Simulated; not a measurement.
Input for the program: R-BLYP/def2-TZVPPD on CH3F (SMILES CF). Files ending in .json are basis or fitting sets from the Basis Set Exchange.

Input for the program:
```yaml
crystal:
  periodic: [false, false, false]
  atoms:
    - {symbol: C, position_ang: [-0.30504169, -0.30713043, -0.56976511]}
    - {symbol: F, position_ang: [0.73225846, -0.82943824, 0.19929943]}
    - {symbol: H, position_ang: [0.12062336, 0.35548062, -1.32397518]}
    - {symbol: H, position_ang: [-0.83414113, -1.13267486, -1.04687369]}
    - {symbol: H, position_ang: [-0.97736968, 0.24623938, 0.08610074]}
basis:
  gaussian:
    orbitals: def2-TZVPPD.json
hamiltonian:
  xc: {name: BLYP}
scf: {lower_state_search: off}
```

### Question
Give the final energy of this run.

### Answer
-139.7741 hartree.
